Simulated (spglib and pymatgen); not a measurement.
Ca$_{2}$Sb: tetragonal, a = 4.7566 Å, b = 4.7566 Å, c = 16.7864 Å, α = 90.00°, β = 90.00°, γ = 90.00°.

Problem. Compute d for (1 -2 1) and (322) and their interplanar angle.

Solution. d(1 -2 1) = 2.110 Å, d(322) = 1.303 Å, angle between normals 95.9°; both lie in the zone [-6 1 8].

Problem. Compute d for (2 2 -1) and (010) and their interplanar angle.

Solution. d(2 2 -1) = 1.673 Å, d(010) = 4.757 Å, angle between normals 45.3°; both lie in the zone [102].

Problem. Give the spacings of the planes (-1 2 1) and (-1 2 -1) and the angle between them.

Solution. d(-1 2 1) = 2.110 Å, d(-1 2 -1) = 2.110 Å, angle between normals 14.4°; both lie in the zone [-2 -1 0].

The structure is the DFT-relaxed one (GGA, GGA+U or r2SCAN) of Materials Project entry mp-9925. Worked out with spglib and pymatgen to 0.01 Å.
